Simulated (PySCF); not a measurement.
Gas-phase reaction: 2 C₃H₈ ⇌ 4 CH₃ + C₂H₄

Method: PySCF energies plus ideal-gas RRHO corrections (1 bar). Table values come from the NASA 1993 polynomials. † marks an energy on the PBE0/def2-TZVP geometry and frequencies. Open shells (unrestricted): CH₃ (multiplicity 2); the rest are closed-shell singlets.

PBE0/def2-SVP† gives ΔH°(298 K) = 886.9 kJ.

Task: What does r2SCAN/def2-TZVP† give, and where does the table lie?

Result: r2SCAN/def2-TZVP†: 785.8 kJ. Table: 849.5 kJ.
